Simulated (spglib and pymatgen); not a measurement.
This cell was written in a non-standard basis with a shifted origin.

```xyz
4
Lattice="-5.1109 -5.8713 1.0997 -0.8460 1.4705 -3.7361 0.4124 -2.4101 -3.2952" Properties=species:S:1:pos:R:3 pbc="T T T"
Ag    -5.5595    -5.7886    -3.7814
Gd    -2.7873    -2.3832    -0.8156
Se    -3.8168    -4.9759    -1.6029
Se    -1.3453    -2.2005    -3.3235
```

Q: Find the space group, the conventional cell and the occupied Wyckoff positions.

A: Trigonal, point group -3m, Pearson symbol hP4; the primitive cell holds 4 atoms. Sites, in one of the equivalent choices of origin:

Space group P-3m1 (No. 164); a = b = 4.103 Å, c = 6.706 Å, α = β = 90.00°, γ = 120.00°

```
atom  site  symmetry       x       y       z
----  ----  --------  ------  ------  ------
Gd      1a      -3m.  0.0000  0.0000  0.0000
Ag      1b      -3m.  0.0000  0.0000  0.5000
Se      2d       3m.  0.3333  0.6667  0.2491
```

Coordinates from mp-1097028 of the Materials Project (computed, not measured). Worked out with spglib and pymatgen to 0.01 Å.
